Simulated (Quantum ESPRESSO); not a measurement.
Field gradients of Cs$_{2}$ScTlBr$_{6}$ from a PBE PAW density (pw.x of a modified build of Quantum ESPRESSO, JTH datasets) with the all-electron reconstruction of Petrilli and co-workers. The input of pw.x:

```
&CONTROL
  calculation = 'scf'
  prefix = 'x'
  pseudo_dir = './pseudo'
  outdir = './out'
  tprnfor = .true.
/
&SYSTEM
  ibrav = 0
  nat = 10
  ntyp = 4
  ecutwfc = 40
  ecutrho = 160
  occupations = 'fixed'
  nbnd = 46
/
&ELECTRONS
  conv_thr = 1e-11
/
ATOMIC_SPECIES
Cs 132.905 Cs.GGA_PBE-JTH.UPF
Sc 44.956 Sc.GGA_PBE-JTH.UPF
Tl 204.380 Tl.GGA_PBE-JTH.UPF
Br 79.904 Br.GGA_PBE-JTH.UPF
CELL_PARAMETERS angstrom
    0.000000000000     5.877665000000     5.877665000000
    5.877665000000     0.000000000000     5.877665000000
    5.877665000000     5.877665000000     0.000000000000
ATOMIC_POSITIONS crystal
Cs     0.750000000000     0.750000000000     0.750000000000
Cs     0.250000000000     0.250000000000     0.250000000000
Sc     0.000000000000     0.000000000000     0.000000000000
Tl     0.500000000000     0.500000000000     0.500000000000
Br     0.773050000000     0.226950000000     0.226950000000
Br     0.226950000000     0.773050000000     0.773050000000
Br     0.226950000000     0.773050000000     0.226950000000
Br     0.773050000000     0.226950000000     0.773050000000
Br     0.226950000000     0.226950000000     0.773050000000
Br     0.773050000000     0.773050000000     0.226950000000
K_POINTS automatic
4 4 4 0 0 0
```
Geometry: a computed entry of the Materials Project; it was not checked against measured cells. It is Cs2ScTlBr6 in Fm-3m; whether this form has been observed was not checked. Stability against distortions was not tested. The run has no spin polarisation.

Vzz is the sum of three terms, each taken along its main axis: the smooth valence density, the ions (nucleus and frozen core) with the augmentation charges of all other spheres, and the all-electron minus smooth density in the atom's own sphere. The split hangs on the datasets.  Cores are frozen. Against all-electron runs on small test molecules, this scheme's |Vzz| missed by −5 % on Br.

| site | smooth valence density | ions and other spheres | own sphere | Vzz (a.u.) |
|---|---|---|---|---|
| Br (atoms 5, 6, 7, 8, 9, 10) | -0.116 | 0.155 | [?] | [?] |

Complete the blanks.


- Br (atoms 5, 6, 7, 8, 9, 10), own sphere: 1.465
- Br (atoms 5, 6, 7, 8, 9, 10), Vzz (a.u.): 1.504
